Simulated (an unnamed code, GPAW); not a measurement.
A GPAW input for a self-consistent single point of SrCa3 (P1, 4 atoms in the cell) (DFT PBEsol, plane waves, GPAW PAW datasets PBEsol (made by gpaw-setup)):

```python
from ase import Atoms
from ase.units import GPa
from gpaw import GPAW

atoms = Atoms(['Sr', 'Ca', 'Ca', 'Ca'],
              cell=[[0.000000, 4.517875, 4.517875],
                    [4.517875, 0.000000, 4.517875],
                    [4.517875, 4.517875, 0.000000]],
              scaled_positions=[[0.005016, -0.002516, -0.004750],
                                [0.239704, 0.257920, 0.249148],
                                [0.751253, 0.743398, 0.751514],
                                [0.504027, 0.501198, 0.504088]],
              pbc=True)

calc = GPAW(mode={'name': 'pw', 'ecut': 550},
            xc='PBEsol',
            kpts=(3, 3, 3),
            occupations={'name': 'methfessel-paxton', 'width': 0.2, 'order': 0},
            nbands=-12,
            convergence={'density': 1e-05},
            symmetry={'symmorphic': False, 'tolerance': 0.0005},
            maxiter=150,
            txt='-')

atoms.calc = calc

energy = atoms.get_potential_energy()
print('Energy (eV):', round(energy, 6))
forces = atoms.get_forces()
print('Forces (eV/Ang):')
print(forces.round(5))
stress = atoms.get_stress()
print('Stress (GPa, Voigt):', (stress / GPa).round(4))
```

Question: Give the unnamed-code input for the same structure, mesh, smearing and functional.

Answer: One input that does it (others would too):

Input for the unnamed code:
```yaml
crystal:
  lattice:
    - [0.000000, 4.517875, 4.517875]
    - [4.517875, 0.000000, 4.517875]
    - [4.517875, 4.517875, 0.000000]
  atoms:
    - { symbol: Sr, position: [0.005016, -0.002516, -0.004750] }
    - { symbol: Ca, position: [0.239704, 0.257920, 0.249148] }
    - { symbol: Ca, position: [0.751253, 0.743398, 0.751514] }
    - { symbol: Ca, position: [0.504027, 0.501198, 0.504088] }
basis:
  ecutwfc: 420.0
kpoints:
  mp_grid: { grid: [3, 3, 3] }
hamiltonian:
  xc: pbesol
  pseudopotentials: { paw: { folder: ./paw }, kind: paw }
scf:
  occupations: { method: gaussian, width: 0.2 }
output:
  forces: true
  eigenvalues: true
  stress: true
```

Basis settings and potentials, where a program has them, do not carry over. This input uses DFT, PBEsol, plane waves, PAW files made with PBE.

The starting cell comes from a database of computed structures (which also holds hypothetical and non-ambient phases and stackings), without a prior relaxation at this level. Its atoms were displaced at random from the sites of space group no. 225.
